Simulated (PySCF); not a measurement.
Gas-phase reaction: NH₂ + N + 2 Cl + Si₂H₆ → 2 SiH₂ClNH₂

Method: PySCF energies plus ideal-gas RRHO corrections (1 bar). † marks an energy on the PBE0/def2-TZVP geometry and frequencies; other levels use their own. MP2 and CCSD(T) freeze the core. Open shells (unrestricted): NH₂ (multiplicity 2), N (multiplicity 4), Cl (multiplicity 2, electronic degeneracy 6); the rest are closed-shell singlets. Spin-orbit splitting is ignored; it lowers the true energy and changes the entropy of Cl. SiH₂ClNH₂: computed as isolated molecules; such fragments, hydroxides, amides, oligomers or adducts are transient or little studied in the gas. MP2 isn't extrapolated to the basis-set limit; its ΔH°(298 K) is -1362.7 kJ in def2-SVP and -1492.8 kJ in def2-TZVPP. CCSD(T) isn't extrapolated to the basis-set limit; its ΔH°(298 K) is -1277.8 kJ in def2-SVP and -1389.6 kJ in def2-TZVPP. The harmonic model lacks anharmonicity and excited electronic states, which grow with temperature; levels with a mode under 35 cm⁻¹ are left out. Internal rotation in Si₂H₆, SiH₂ClNH₂ is treated as a harmonic vibration of one conformer, which makes the entropy rough.

```csv
level,"ΔE electronic, kJ","ΔH°(298 K), kJ","ΔS°(298 K), J/K","ΔG°(2000 K), kJ"
BLYP/def2-TZVP†,-1448,-1404,-370,-645
CCSD(T)/def2-TZVPP†,-1434,-1390,-370,-631
MP2/def2-SVP†,-1407,-1363,-370,-604
MP2/def2-TZVPP†,-1537,-1493,-370,-734
PBE0/def2-QZVP†,-1493,-1449,-370,-690
PBE0/def2-SVP†,-1457,-1413,-370,-654
PBE0/def2-TZVP,-1486,-1441,-370,-682
LDA/def2-TZVP†,-1762,-1718,-370,-959
ωB97X-V/def2-TZVP†,-1499,-1455,-370,-696
```
ΔH° is lowest at LDA/def2-TZVP† and highest at MP2/def2-SVP†. No reference value is set beside these.
